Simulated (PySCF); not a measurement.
SnHF2Br, SMILES [SnH]([F])([Br])[F]. Geometry optimised at PBE-D3(BJ)/def2-SVP. The structure was generated by enumeration; whether it is a known compound was not checked. The def2 effective core potentials stand for the cores of Sn; spin–orbit coupling is left out.

**Question.** Give the equilibrium geometry at PBE-D3(BJ)/def2-SVP (PySCF confirms it by a frequency run) as Cartesian coordinates in Å, and its point group. (The exact figures need the calculation; the answer reports its results.)

**Answer.** point group Cs.
```xyz
5

Sn    -0.6921    -0.2695     0.0000
F     -1.4354     0.6731     1.5301
F     -1.4354     0.6731    -1.5301
Br     1.7616     0.0933     0.0000
H     -1.2145    -1.9050     0.0000
```
